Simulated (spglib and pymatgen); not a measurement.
```cif
data_Cs12O12Tl4
_chemical_formula_sum 'Cs12 Tl4 O12'
_space_group_name_H-M_alt 'P21/c'
_space_group_IT_number 14
_space_group_name_Hall '-P 2ybc'
_cell_length_a 8.29578
_cell_length_b 7.37312
_cell_length_c 11.95502
_cell_angle_alpha 90.000
_cell_angle_beta 94.811
_cell_angle_gamma 90.000
loop_
_space_group_symop_operation_xyz
  'x, y, z'
  '-x, -y, -z'
  '-x, y+1/2, -z+1/2'
  'x, -y+1/2, z+1/2'
loop_
_atom_site_label
_atom_site_type_symbol
_atom_site_symmetry_multiplicity
_atom_site_Wyckoff_symbol
_atom_site_fract_x
_atom_site_fract_y
_atom_site_fract_z
_atom_site_occupancy
Cs1 Cs 4 e 0.35152 0.17540 0.42827 1
Cs2 Cs 4 e 0.04849 0.37377 0.15534 1
Cs3 Cs 4 e 0.62776 0.18397 0.19308 1
Tl1 Tl 4 e 0.16196 0.91120 0.06860 1
O1 O 4 e 0.25281 0.64706 0.03709 1
O2 O 4 e 0.10052 0.45451 0.40178 1
O3 O 4 e 0.29829 0.06475 0.19443 1
```

Task: With the formal charges Cs +1, Tl +3, O -2, give the electrostatic site potentials and the Ewald energy per formula unit.

Result: Ewald energy -113.07 eV per Cs3TlO3 (-10909 kJ/mol). Potentials: Cs (4e at 0.352, 0.175, 0.428) -9.51 V, Cs (4e at 0.048, 0.374, 0.155) -8.38 V, Cs (4e at 0.628, 0.184, 0.193) -8.58 V, Tl (4e) -28.39 V, O (4e at 0.253, 0.647, 0.037) 18.34 V, O (4e at 0.101, 0.455, 0.402) 20.83 V, O (4e at 0.298, 0.065, 0.194) 18.08 V (zero of potential: the cell average). This is the point-charge term alone, without repulsion, polarisation or covalency.

Coordinates from mp-756122 of the Materials Project (computed, not measured). Worked out with spglib and pymatgen to 0.01 Å.
